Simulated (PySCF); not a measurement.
Gas-phase reaction: 2 AlH3.NH3 ⇌ 2 Al + 6 H2 + N2

Computed with PySCF and rigid-rotor harmonic-oscillator thermochemistry at 1 bar. † marks an energy on the PBE0/def2-TZVP geometry and frequencies. CCSD(T) freezes the core. Open shells (unrestricted): Al (multiplicity 2, electronic degeneracy 6); the rest are closed-shell singlets. Spin-orbit splitting is ignored; it lowers the true energy and changes the entropy of Al. B3LYP is the form with VWN-RPA correlation. Adducts (AlH3.NH3) have no counterpoise correction, and HF, PBE, BLYP, B3LYP and PBE0 lack dispersion. AlH3.NH3: computed as isolated molecules; such fragments, hydroxides, amides, oligomers or adducts are transient or little studied in the gas. CCSD(T) isn't extrapolated to the basis-set limit; its ΔH°(298 K) is 714.3 kJ in def2-SVP and 710.3 kJ in def2-TZVPP. The harmonic model lacks anharmonicity and excited electronic states, which grow with temperature; levels with a mode under 35 cm⁻¹ are left out.

ΔH° and ΔS° at 298 K: B3LYP/def2-TZVP† 688 kJ, 764 J/K; BLYP/def2-TZVP† 614 kJ, 764 J/K; CCSD(T)/def2-TZVPP† 710 kJ, 764 J/K; HF/def2-TZVP† 621 kJ, 764 J/K.

Task: With the heat capacities included, give log10 K (1 bar) at 500, 1000, 1200, 1400, 2000 K from B3LYP/def2-TZVP†, BLYP/def2-TZVP†, CCSD(T)/def2-TZVPP†, HF/def2-TZVP†.

Result: 
```csv
T (K),B3LYP/def2-TZVP†,BLYP/def2-TZVP†,CCSD(T)/def2-TZVPP†,HF/def2-TZVP†
500,-31.6,-23.8,-33.9,-24.6
1000,5.2,9.1,4.1,8.7
1200,11.3,14.5,10.3,14.2
1400,15.6,18.4,14.8,18.1
2000,23.1,25.1,22.6,24.9
```
